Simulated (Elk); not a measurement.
# Polar Kerr effect of Cr3CdN, part 2 of 2

Wanted: σ_xx, σ_xy and the Kerr angle of Cr3CdN with spin–orbit coupling.

Elk 11.2.3 (patched build); PBE; all-electron APW+lo, Dirac cores, scalar-relativistic bands with second-variational spin-orbit coupling.

So far. Step 2 (Ground state with spin–orbit coupling): After 38 cycles the largest moment stands at 2.05 μB.

The structure was built from a prototype and need not be the compound's stable phase.

**4. Optics with a broadening of 0.30 eV**

The broadening stands for the lifetime of the excited states; it lowers and widens the peaks.

elk.in

```
tasks
  121
  122

xctype
  20

rgkmax
  7.0

nempty
  14

swidth
  0.011

reducebf
  0.5

epsengy
  1e-05

maxscl
  100

lmaxi
  3

vkloff
  0.500000 0.500000 0.500000

spinpol
  .true.

spinorb
  .true.

cmagz
  .true.

intraband
  .false.

sppath
  './'

avec
  7.60490799128 0.00000000000 0.00000000000
  0.00000000000 7.60490799128 0.00000000000
  0.00000000000 0.00000000000 7.60490799128

atoms
  3
  'Cd.in'
  1
  0.0000000000 0.0000000000 0.0000000000   0.000000 0.000000 0.000000
  'Cr.in'
  3
  0.0000000000 0.5000000000 0.5000000000   0.000000 0.000000 -0.000075
  0.5000000000 0.0000000000 0.5000000000   0.000000 0.000000 -0.000075
  0.5000000000 0.5000000000 0.0000000000   0.000000 0.000000 -0.000075
  'N.in'
  1
  0.5000000000 0.5000000000 0.5000000000   0.000000 0.000000 0.000000

ngridk
  10 10 10

wplot
  240 100 0
  0.00000 0.30000

optcomp
  1 1
  1 2
  3 3
```

On the command line:

```console
OMP_NUM_THREADS=4 elk
```

Output:

```text
┌─────────────────────────────────┐
│ Elk code version 11.2.3 started │
└─────────────────────────────────┘

Info(readinput): the functional depends on the density's gradient
 muffin-tin radial points multiplied by    2.00000
 (not where nrmtscf is given)

┌────────────────────┐
│ Current task : 121 │
└────────────────────┘

Info(checkmt): changed muffin-tin radius of species 2 (Cr) from   2.4000 to   2.1443
Info(checkmt): changed muffin-tin radius of species 3 (N) from   1.8000 to   1.6082

Info(dielectric):
 dielectric tensor written to EPSILON_ij.OUT
 optical conductivity written to SIGMA_ij.OUT
 for components
  i = 1, j = 1
  i = 1, j = 2
  i = 3, j = 3

┌────────────────────┐
│ Current task : 122 │
└────────────────────┘

Warning(chksvso): spin-orbit splittings by the second variation are low [figures from our tests cut]: local-orbitals by j (lorbdm 7 and 8, zora) mend levels alone

Info(dielectric):
 dielectric tensor written to EPSILON_ij.OUT
 optical conductivity written to SIGMA_ij.OUT
 for components
  i = 1, j = 1
  i = 1, j = 2

Info(moke):
 complex Kerr angle in degrees written to KERR.OUT

┌──────────────────┐
│ Elk code stopped │
└──────────────────┘
```

Wall time 2.1 min (4 threads of AMD EPYC 7R32 (Zen 2), shared host); peak memory 0.07 GiB.

Intraband term left out, so in a metal the low energies lack the Drude part. The polar Kerr angle by photon energy; values in degrees:

```
photon energy (eV)  rotation  ellipticity
               0.0         0            0
               0.5     0.114       0.0231
               1.0    0.0617       0.0151
               1.5    0.0855      -0.0229
               2.0     0.150      -0.0393
               2.5    0.0966      -0.0179
               3.0     0.237      -0.0954
               3.5     0.398        0.259
               4.0   -0.0341        0.268
               4.5   -0.0428       0.0767
               5.0    0.0295       0.0756
               5.5    0.0319        0.119
               6.0    0.0124       0.0615
               6.5    0.0106       0.0508
               7.0    0.0210       0.0187
               7.5    0.0902       0.0699
               8.0    0.0395        0.166
```

Intraband term left out, so in a metal the low energies lack the Drude part. The optical conductivity by photon energy:

```
photon energy (eV)  Re sigma xx (S/cm)  Im sigma xx (S/cm)  Re sigma xy (S/cm)  Im sigma xy (S/cm)  Re sigma zz (S/cm)  Im sigma zz (S/cm)
              0.00                1912                   0               -44.2                   0                1944                   0
              0.25                2104                -907               -42.7               -3.89                2123                -892
              0.50                2725               -1629               -44.0               -7.46                2734               -1616
              0.75                3565               -2010               -41.0               -15.2                3570               -1998
              1.00                4605               -1864               -30.5               -14.2                4606               -1855
              1.25                5188               -1143               -36.7               -7.21                5190               -1136
              1.50                5146                -441               -37.6               -14.9                5147                -435
              1.75                4909                -226               -38.9               -11.1                4911                -222
              2.00                4871               -88.8               -50.0               -25.6                4874               -80.5
              2.25                4713                71.7               -26.5               -35.7                4710                78.0
              2.50                4533               -25.5               -24.3               -15.1                4533               -21.9
              2.75                4659                -235               -43.5               -8.44                4658                -232
              3.00                4930                -134               -73.2               -24.4                4930                -131
              3.25                4992                21.6               -81.7               -76.9                4993                22.8
              3.50                5035                 178               -27.3                -134                5039                 184
              3.75                4994                 246                53.7                -101                4988                 251
              4.00                4999                 306                58.7               -42.0                4999                 307
              4.25                4915                 177                38.4               -19.3                4912                 181
              4.50                5217                -151                21.9               -8.68                5216                -152
              4.75                5979                -121                5.96               -19.5                5979                -117
              5.00                6689                 544                14.0               -26.5                6689                 544
              5.25                6812                1724                17.2               -31.7                6815                1727
              5.50                6174                2511                36.5               -21.0                6174                2518
              5.75                5572                2825                25.6              0.0965                5568                2828
              6.00                4989                2991                16.1               -3.91                4987                2991
              6.25                4446                2896                14.0               -1.16                4446                2898
              6.50                4076                2645                9.70               -2.07                4073                2646
              6.75                3985                2326                7.69               -3.31                3983                2326
              7.00                4038                2211                2.69               -3.96                4036                2211
              7.25                4108                2215                2.69               -13.7                4107                2216
              7.50                4081                2345                10.2               -16.5                4080                2345
              7.75                3903                2418                19.4               -13.7                3901                2419
              8.00                3758                2376                24.4               -7.25                3757                2375
```

**5. Optics with a broadening of 0.11 eV**

The broadening stands for the lifetime of the excited states; it lowers and widens the peaks.

elk.in: that of step 4 with these lines changed.

```diff
@@ -14,3 +14,3 @@
 swidth
-  0.011
+  0.004
```

On the command line:

```console
OMP_NUM_THREADS=4 elk
```

Output:

```text
┌─────────────────────────────────┐
│ Elk code version 11.2.3 started │
└─────────────────────────────────┘

Info(readinput): the functional depends on the density's gradient
 muffin-tin radial points multiplied by    2.00000
 (not where nrmtscf is given)

┌────────────────────┐
│ Current task : 121 │
└────────────────────┘

Info(checkmt): changed muffin-tin radius of species 2 (Cr) from   2.4000 to   2.1443
Info(checkmt): changed muffin-tin radius of species 3 (N) from   1.8000 to   1.6082

Info(dielectric):
 dielectric tensor written to EPSILON_ij.OUT
 optical conductivity written to SIGMA_ij.OUT
 for components
  i = 1, j = 1
  i = 1, j = 2
  i = 3, j = 3

┌────────────────────┐
│ Current task : 122 │
└────────────────────┘

Warning(chksvso): spin-orbit splittings by the second variation are low [figures from our tests cut]: local-orbitals by j (lorbdm 7 and 8, zora) mend levels alone

Info(dielectric):
 dielectric tensor written to EPSILON_ij.OUT
 optical conductivity written to SIGMA_ij.OUT
 for components
  i = 1, j = 1
  i = 1, j = 2

Info(moke):
 complex Kerr angle in degrees written to KERR.OUT

┌──────────────────┐
│ Elk code stopped │
└──────────────────┘
```

It took 2.1 min on 4 threads; peak memory 0.07 GiB.

Intraband term left out, so in a metal the low energies lack the Drude part. Polar Kerr angle against photon energy; values in degrees:

```
photon energy (eV)  rotation  ellipticity
               0.0         0            0
               0.5     0.122       0.0629
               1.0   -7.7e-4       0.0493
               1.5    0.0949       2.1e-4
               2.0     0.258       -0.133
               2.5    0.0238      -0.0382
               3.0     0.248       -0.266
               3.5     0.811        0.400
               4.0    -0.191        0.297
               4.5    -0.173      -0.0641
               5.0   -0.0341        0.129
               5.5     0.106        0.222
               6.0    0.0519       0.0128
               6.5   -0.0371       0.0699
               7.0   -0.0476      -0.0178
               7.5    0.0605      -9.3e-4
               8.0     0.113        0.177
```

**6. The strongest peak**

The largest local extreme of the rotation above 1.5 eV, for majority spin along +z:

```
broadening (eV)  energy (eV)  rotation (°)  ellipticity (°)  rotation at 1.96 eV (°)
           0.30         3.40         0.424            0.144                    0.141
           0.11         3.50         0.812            0.413                    0.198
```

**7. Outcome**

| Item | Value |
| --- | --- |
| net spin moment | 6.58 μB a cell |
| strongest peak above 1.5 eV | 0.42° at 3.4 eV |
| rotation at 1.96 eV | 0.14° |

Above 1.5 eV the rotation peaks at 3.40 eV, with 0.42° for majority spin along +z at a broadening of 0.30 eV. The run's majority spin points along +z; the magnetisation points the other way, and the angle changes sign with it. The intraband (Drude) term is left out, which matters in a metal: most under about 1.5 eV, and higher wherever the diagonal response is small. These are independent-particle spectra on a 10×10×10 mesh, not shown converged. With a GGA and lmaxo under 10 this build's totals carry angular errors that reach some ten meV an atom in oxides, so smaller differences are in doubt.

[Logs and program files are shortened in this print: banners, set-up blocks, solver, clock and traceback lines can be left out without a mark of their own.]

[Logs are printed without paths, hosts, clocks, repeated set-up lines and the standing remarks that a program may print on its own settings, such as how far it seeks lower states.]

[Hosts, paths, dates, database ids (printed as entryN), source tags and the programs' standing remarks are cut or masked in the printed files.]

[Where a cell is said to come from a database of computed structures, the database is the Materials Project.]
